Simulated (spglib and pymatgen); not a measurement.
Total pair distribution g(r) of the ideal crystal, all pairs weighted alike, broadened by a Gaussian of σ = 0.08 Å:

```csv
r (Å),g(r)
2.3,0.00
2.4,0.08
2.5,0.93
2.6,2.48
2.7,1.63
2.8,0.43
2.9,0.06
3.0,0.00
3.1,0.04
3.2,0.50
3.3,1.48
3.4,1.57
3.5,2.21
3.6,2.07
3.7,1.39
3.8,1.07
3.9,1.74
4.0,2.44
4.1,2.48
4.2,1.21
4.3,0.21
4.4,0.01
4.5,0.09
4.6,0.55
4.7,0.69
4.8,0.26
4.9,0.57
5.0,1.12
5.1,1.58
5.2,1.46
5.3,1.24
5.4,1.80
5.5,1.27
5.6,0.95
5.7,0.82
5.8,0.54
5.9,0.50
6.0,0.41
```

**Question.** Pick the candidate that matches the pair distribution.
A. MgInBr3, Pnma (No. 62), a = 9.5484 Å, b = 3.9566 Å, c = 15.4548 Å, α = β = γ = 90.00°
B. K6InP3, P1 (No. 1), a = 8.9232 Å, b = 8.9368 Å, c = 9.9129 Å, α = 81.74°, β = 72.71°, γ = 60.33°
C. KFeBr4, Pnna (No. 52), a = 7.7186 Å, b = 10.3619 Å, c = 10.3090 Å, α = β = γ = 90.00°
D. KInBr3, P-3 (No. 147), a = b = 8.6041 Å, c = 10.8759 Å, α = β = 90.00°, γ = 120.00°

**Answer.** D, KInBr3, P-3 (No. 147), a = b = 8.6041 Å, c = 10.8759 Å, α = β = 90.00°, γ = 120.00°

Other candidates: MgInBr3, DFT-relaxed, Materials Project mp-29483; KFeBr4, DFT-relaxed, Materials Project mp-1211520; K6InP3, DFT-relaxed, Materials Project mp-1224505.

Coordinates from mp-28529 of the Materials Project (computed, not measured). Analysis: spglib and pymatgen, 0.01 Å.
